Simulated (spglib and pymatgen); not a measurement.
```yaml
crystal:
  lattice:
    - [5.70962, 0.00000, 0.00000]
    - [0.00000, 5.86596, 0.00000]
    - [-5.69461, 0.00000, 8.12743]
  atoms:
    - { symbol: Sr, position: [0.49420, 0.28840, 0.75140] }
    - { symbol: Sr, position: [0.49420, 0.71160, 0.25140] }
    - { symbol: La, position: [0.01580, 0.80420, 0.75460] }
    - { symbol: La, position: [0.01580, 0.19580, 0.25460] }
    - { symbol: Ta, position: [0.75120, 0.74540, 0.00045] }
    - { symbol: Ta, position: [0.75120, 0.25460, 0.50045] }
    - { symbol: Mn, position: [0.25260, 0.74340, 0.50120] }
    - { symbol: Mn, position: [0.25260, 0.25660, 0.00120] }
    - { symbol: O, position: [0.91360, 0.78160, 0.23850] }
    - { symbol: O, position: [0.91360, 0.21840, 0.73850] }
    - { symbol: O, position: [0.50280, 0.02080, 0.95260] }
    - { symbol: O, position: [0.50280, 0.97920, 0.45260] }
    - { symbol: O, position: [0.06600, 0.05340, 0.53730] }
    - { symbol: O, position: [0.06600, 0.94660, 0.03730] }
    - { symbol: O, position: [0.41250, 0.56220, 0.95170] }
    - { symbol: O, position: [0.41250, 0.43780, 0.45170] }
    - { symbol: O, position: [0.97960, 0.54220, 0.55040] }
    - { symbol: O, position: [0.97960, 0.45780, 0.05040] }
    - { symbol: O, position: [0.61140, 0.27860, 0.26170] }
    - { symbol: O, position: [0.61140, 0.72140, 0.76170] }
```

Compute the reciprocal basis b1, b2, b3 (a_i·b_j = 2π δ_ij).

rows in 1/Å:
```
1.1005  0.0000  0.7711
0.0000  1.0711  0.0000
0.0000  0.0000  0.7731
```

Zone volume 0.9113 Å⁻³.

How many irreducible k-points remain of a Γ-centred 6×4×4 mesh, with time reversal?

42 of 96.

Structure: Materials Project mp-684742, relaxed with DFT. Worked out with spglib and pymatgen to 0.01 Å.
